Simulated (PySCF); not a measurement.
Gas-phase reaction: (H₂SiO)₃ + 4 SiCl₄ → 3 SiCl₃OH + 2 SiCl₂ + H₃SiSiCl₃

Energies from PySCF, thermal terms from the rigid-rotor harmonic-oscillator model, ideal gas at 1 bar. † marks an energy on the PBE0/def2-TZVP geometry and frequencies; other levels use their own. All species are closed-shell singlets. B3LYP is the form with VWN-RPA correlation. (H₂SiO)₃, SiCl₃OH, H₃SiSiCl₃: computed as isolated molecules; such fragments, hydroxides, amides, oligomers or adducts are transient or little studied in the gas.

```tsv
level	ΔH°(298 K), kJ
B3LYP/def2-TZVP†	516
BLYP/def2-TZVP†	(withheld)
HF/def2-TZVP†	607
PBE/def2-SVP	460
PBE0/def2-SVP†	501
PBE0/def2-TZVP	(withheld)
r2SCAN/def2-TZVP†	(withheld)
LDA/def2-TZVP†	(withheld)
ωB97M-V/def2-TZVP†	557
ωB97X-V/def2-TZVP†	591
```

Problem. Complete the blanks.

Solution. 
- BLYP/def2-TZVP†, ΔH°(298 K), kJ: 462
- PBE0/def2-TZVP, ΔH°(298 K), kJ: 533
- r2SCAN/def2-TZVP†, ΔH°(298 K), kJ: 575
- LDA/def2-TZVP†, ΔH°(298 K), kJ: 542
